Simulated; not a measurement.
A user runs the unnamed code on K (P-1, 2 atoms in the cell) and asks whether the run is sound. The aim is a self-consistent single point with DFT, PBEsol, plane waves, default PAW files made with PBE.

Cell that was meant: a = 6.2120 Å, b = 6.2120 Å, c = 6.2120 Å, α = 97.44°, β = 97.44°, γ = 137.81°.

Part of the input:

Input for the unnamed code:
```yaml
scf:
  occupations:
    method: gaussian
    width: 0.1 Ry
output:
  forces: true
  eigenvalues: true
```

Log, with long lists cut:

```
WARN dft: RAYON_NUM_THREADS=1 ignored (pool sized by the plan → 1); use --threads N
   [... lines left out ...]
k-points: 244 of 486
PAW frozen core: K, regenerated for the run's functional, and the local potential with it
Initial density: superposition of atomic densities (neutral atoms: chi_scale 0, normalization atom), corrected by the library's trained network
Initial wavefunctions: pseudopotential atomic-orbital guess
Eigensolver: davidson
Functional: x = pbesol(κ = 0.804, μ = 0.12345679012345678), c = pbesol(β = 0.046)
SCF iter   1: F=—  HF=-3032.636228 eV  |F-HF|=—  |Δ(HF+E_count)|=         —  Δρ=1.20e-3  dr2=1.21e-3  ethr=1.77e-3  ⟨swp⟩=5.5  Hψ=23691  notcnv=0
all-band conjugate gradients solve this SCF's bands
preconditioner: auto → Kerker (q_TF=auto, 1.916 Å⁻¹)
SCF iter   2: F=—  HF=-3032.635576 eV  |F-HF|=—  |Δ(HF+E_count)|=   6.52e-4  Δρ=5.63e-4  dr2=3.78e-4  ethr=6.73e-6  ⟨swp⟩=2.4  Hψ=9085  notcnv=0
SCF iter   3: F=—  HF=-3032.635816 eV  |F-HF|=—  |Δ(HF+E_count)|=   2.40e-4  Δρ=1.96e-4  dr2=1.17e-4  ethr=2.10e-6  ⟨swp⟩=1.9  Hψ=4711  notcnv=0
SCF iter   4: F=—  HF=-3032.635870 eV  |F-HF|=—  |Δ(HF+E_count)|=   5.37e-5  Δρ=7.22e-5  dr2=1.27e-5  ethr=6.50e-7  ⟨swp⟩=2.1  Hψ=4835  notcnv=0
SCF iter   5: F=—  HF=-3032.635877 eV  |F-HF|=—  |Δ(HF+E_count)|=   7.64e-6  Δρ=1.93e-5  dr2=6.20e-7  ethr=7.08e-8  ⟨swp⟩=1.5  Hψ=4662  notcnv=0
SCF iter   6: F=-3032.635878 eV  HF=-3032.635878 eV  |F-HF|=2.07e-8  |Δ(HF+E_count)|=   2.24e-7  Δρ=6.67e-6  dr2=7.75e-8  ethr=5.56e-10  ⟨swp⟩=7.0  Hψ=23493  notcnv=0
SCF 1 converged in 6 iterations: F = -3032.635878 eV  dr2 = 7.75e-8
Free energy (F): -3032.635878 eV
Internal energy: -3031.254632 eV  (E = F + TS)
E sigma→0 (E₀):  -3031.945255 eV
Entropy (-TS):   -1.381246 eV (-690.623 meV/atom)
Fermi energy:    1.463043 eV
--- Forces (eV/Å), atoms counted from 1 ---
  atom   1  K      0.00517048     0.04712490     0.00091560
  atom   2  K     -0.00517048    -0.04712490    -0.00091560
--- Stress (GPa, compression-positive) ---
        0.206708      -0.001139      -0.005531
       -0.001139       0.252398       0.048701
       -0.005531       0.048701       0.179816
  P = ⅓ Tr σ = 0.2130 GPa (2.130 kbar)
  The stress holds the Pulay correction. Without it, at fixed plane waves, as pw.x and ABINIT print it: P = 0.2128 GPa
```

Problem. Can these results be used? Check the input.

Solution. The run is not sound. The fault is a smearing width that is far too large. A width of many tenths of an electronvolt moves electrons far across the Fermi level or the gap, and the free energy and its derivatives carry a large smearing term. To fix it, use a width small against the gap or band features. The run converged in 6 iterations without an error; against the sound input the free energy drops by 350 meV/atom, the pressure goes from -0.06 to 0.21 GPa and the largest force hardly changes (0.048 to 0.047 eV/Å).

The sound input it was made from differs as follows (other fixes are possible):
```diff
-    width: 0.1 Ry
+    width: 0.0147 Ry
```

With that input, the run converged in 6 iterations: free energy E − TS (on the zero of these files) -3031.9362 eV; Fermi level (on the code's own zero) 1.64 eV; pressure -0.06 GPa; largest force (vector length) 0.048 eV/Å (DFT, PBEsol, plane waves, default PAW files made with PBE).

On the sound input: the starting cell was generated: these elements placed on a structure prototype, without a prior relaxation; it need not be a known phase or ordering of this composition. Its atoms were displaced at random. The unnamed code's pressure includes its estimate of the finite-basis (Pulay) stress.
